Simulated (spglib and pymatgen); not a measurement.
**CsPPbSe₄: one structure**

Space group Pnma (No. 62); a = 18.8777 Å, b = 7.2213 Å, c = 6.7719 Å, α = β = γ = 90.00°

| atom | site | symmetry | x | y | z |
|---|---|---|---|---|---|
| Cs | 4c | .m. | 0.2075 | 0.2500 | 0.5496 |
| P | 4c | .m. | 0.0946 | 0.7500 | 0.2820 |
| Pb | 4c | .m. | 0.4818 | 0.2500 | 0.2902 |
| Se | 4c | .m. | 0.3416 | 0.2500 | 0.0556 |
| Se | 8d | 1 | 0.1165 | 0.5018 | 0.0973 |
| Se | 4c | .m. | 0.0202 | 0.2500 | 0.6486 |

Problem. Which reflections appear in the electron diffraction pattern down [210]?

Solution. one of each Friedel pair, out to 0.65 1/Å (kinematic intensities, thin crystal, no double diffraction; above 0.5 % of the strongest):

| hkl | g (1/Å) | d (Å) | I (%) |
|---|---|---|---|
| 002 | 0.295 | 3.386 | 1.7 |
| 1 -2 1 | 0.318 | 3.142 | 100 |
| 1 -2 -1 | 0.318 | 3.142 | 100 |
| 2 -4 0 | 0.564 | 1.773 | 14 |
| 2 -4 1 | 0.583 | 1.715 | 1.6 |
| 2 -4 -1 | 0.583 | 1.715 | 1.6 |
| 2 -4 2 | 0.637 | 1.571 | 60 |
| 2 -4 -2 | 0.637 | 1.571 | 60 |
| 1 -2 4 | 0.655 | 1.528 | 15 |
| 1 -2 -4 | 0.655 | 1.528 | 15 |

Coordinates from mp-1193277 of the Materials Project (computed, not measured). By spglib and pymatgen, symprec 0.01 Å.
